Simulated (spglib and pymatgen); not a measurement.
## Cs7(FeS2)4: one structure

An unreduced description of a crystal follows.

```
CELL_PARAMETERS angstrom
      4.56521    -4.79394    17.83738
    -14.30265    14.88053   -10.95458
    -15.85107    10.40077    -1.61516
ATOMIC_POSITIONS crystal
  Cs 0.36065 0.15392 0.15810
  Cs 0.75015 0.43872 0.02260
  Cs 0.20935 0.39292 0.53870
  Cs 0.21355 0.40132 0.03030
  Cs 0.87725 0.20752 0.12730
  Cs 0.76795 0.47432 0.48700
  Cs 0.87325 0.19952 0.63530
  Cs 0.10165 0.64612 0.42730
  Cs 0.13625 0.71532 0.85810
  Cs 0.02855 0.96852 0.74670
  Cs 0.02435 0.96012 0.25510
  Cs 0.36465 0.16192 0.65010
  Cs 0.48775 0.92272 0.26280
  Cs 0.46995 0.88712 0.79840
  Fe 0.90125 0.13092 0.52760
  Fe 0.48295 0.52052 0.07970
  Fe 0.62125 0.57092 0.58760
  Fe 0.61665 0.79052 0.69780
  Fe 0.33665 0.23052 0.75780
  Fe 0.54115 0.41332 0.13330
  Fe 0.69675 0.94812 0.15210
  Fe 0.75495 0.84092 0.20570
  S  0.95145 0.17972 0.01880
  S  0.81605 0.91312 0.61900
  S  0.28645 0.18172 0.26660
  S  0.42325 0.03072 0.47910
  S  0.99305 0.70452 0.17160
  S  0.81465 0.33072 0.80630
  S  0.94605 0.07632 0.93350
  S  0.50105 0.28312 0.74900
  S  0.57465 0.86772 0.50840
  S  0.29185 0.28512 0.35190
  S  0.53525 0.67932 0.26900
  S  0.24485 0.65692 0.11380
  S  0.73685 0.07832 0.53640
  S  0.42185 0.44832 0.66640
  S  0.66325 0.49372 0.77700
  S  0.70265 0.68212 0.01640
```

Q: Reduce this cell to its standard setting and name the space group.

A: Monoclinic, point group 2/m, Pearson symbol mS76; the primitive cell holds 38 atoms. Sites, in one of the equivalent choices of origin:

Space group C2/c (No. 15); a = 19.026 Å, b = 8.762 Å, c = 16.890 Å, α = 90.00°, β = 118.03°, γ = 90.00°

```tsv
atom	site	symmetry	x	y	z
Cs	4e	2	0.0000	0.2327	0.7500
Cs	8f	1	0.4949	0.2520	0.0114
Cs	8f	1	0.2657	0.2521	0.3918
Cs	8f	1	0.2522	0.2411	0.1379
Fe	8f	1	0.0572	0.3900	0.3351
Fe	8f	1	0.0559	0.1431	0.2232
S	8f	1	0.0809	0.4075	0.2087
S	8f	1	0.0830	0.1256	0.3751
S	8f	1	0.3622	0.0408	0.0527
S	8f	1	0.1293	0.0114	0.6864
```

Coordinates from mp-1195066 of the Materials Project (computed, not measured). Analysis: spglib and pymatgen, 0.01 Å.
